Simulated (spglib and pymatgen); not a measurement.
Ta₆S: a form to analyse

An unreduced description of a crystal follows.

```yaml
crystal:
  lattice:
    - [-2.46175, -3.45762, 6.25015]
    - [4.14538, 7.47142, 0.00000]
    - [-3.56560, 4.01380, 6.25015]
  atoms:
    - { symbol: S, position: [0.47835, 0.16649, 0.81736] }
    - { symbol: S, position: [0.05213, 0.31087, 0.84296] }
    - { symbol: Ta, position: [0.98631, 0.38843, 0.33001] }
    - { symbol: Ta, position: [0.26524, 0.23868, 0.33016] }
    - { symbol: Ta, position: [0.00742, 0.79787, 0.36206] }
    - { symbol: Ta, position: [0.52306, 0.67949, 0.29826] }
    - { symbol: Ta, position: [0.50441, 0.76635, 0.66624] }
    - { symbol: Ta, position: [0.54417, 0.08893, 0.33031] }
    - { symbol: Ta, position: [0.86631, 0.46696, 0.79350] }
    - { symbol: Ta, position: [0.66417, 0.01040, 0.86682] }
    - { symbol: Ta, position: [0.18634, 0.23580, 0.03810] }
    - { symbol: Ta, position: [0.02607, 0.71101, 0.99408] }
    - { symbol: Ta, position: [0.76524, 0.73868, 0.83016] }
    - { symbol: Ta, position: [0.34414, 0.24156, 0.62222] }
```

Problem. Reduce this cell to its standard setting and name the space group.

Solution. Triclinic, point group -1, Pearson symbol aP14; the primitive cell holds 14 atoms. Sites, in one of the equivalent choices of origin:

Space group P-1 (No. 2); a = 5.249 Å, b = 7.553 Å, c = 7.555 Å, α = 113.90°, β = 109.02°, γ = 98.40°

```
atom  site  symmetry       x       y       z
----  ----  --------  ------  ------  ------
Ta      2i         1  0.4408  0.4089  0.2259
Ta      2i         1  0.0029  0.2949  0.3710
Ta      1d        -1  0.5000  0.0000  0.0000
Ta      2i         1  0.1498  0.1496  0.7209
Ta      2i         1  0.2283  0.6916  0.0644
Ta      2i         1  0.4723  0.1362  0.4247
Ta      1a        -1  0.0000  0.0000  0.0000
S       2i         1  0.0722  0.5850  0.2997
```

The structure is the DFT-relaxed one (GGA, GGA+U or r2SCAN) of Materials Project entry mp-558552. Worked out with spglib and pymatgen to 0.01 Å.
